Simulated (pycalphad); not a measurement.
Source of the numbers: pycalphad with the COST 507 light-alloy database (1999); pressure 1 atm. No gas phase is included, though pure Al would boil below 3050 K. These are 1990s assessments: newer ones move some temperatures and phases. Kinetics are ignored, which matters at the lower temperatures.

Molar enthalpy of W-61.1Al (at.%) in equilibrium (SER reference):

| T (K) | H (kJ/mol) | phases |
|---|---|---|
| 3050 | 95.97 | liquid |
| 2950 | 92.40 | liquid |
| 2900 | 90.64 | liquid |
| 2750 | 84.49 | liquid + bcc |
| 2600 | 78.44 | liquid + bcc |
| 2450 | 72.77 | liquid + bcc |
| 2300 | 67.35 | liquid + bcc |
| 2150 | 62.10 | liquid + bcc |
| 2000 | 56.99 | liquid + bcc |
| 1900 | 51.24 | AL2W + bcc |
| 1850 | 49.66 | AL2W + bcc |
| 1700 | 44.92 | AL2W + bcc |
| 1550 | 27.88 | AL4W + bcc |
| 1400 | 23.20 | AL4W + bcc |
| 1250 | 18.57 | AL4W + bcc |
| 1100 | 13.96 | AL4W + bcc |
| 950 | 9.33 | AL4W + bcc |
| 800 | 4.76 | AL4W + bcc |
| 650 | 0.47 | AL4W + bcc |
| 500 | -3.61 | AL4W + bcc |

Cooling from 2900 K to 1900 K, across the freezing range, releases 39.4 kJ/mol, or 448 J/g. The slope is 35 J/(mol K) in the liquid and 32 J/(mol K) just below the solidus, where it includes any heat of precipitation. Liquidus 2856 K, solidus 1926 K. Changes were sought between steps of 50 K, so a narrower field can be missed.

Database names, with the compositions (at.%) that they take in these runs: AL2W: Al 67 W 33; AL4W: Al 80 W 20.
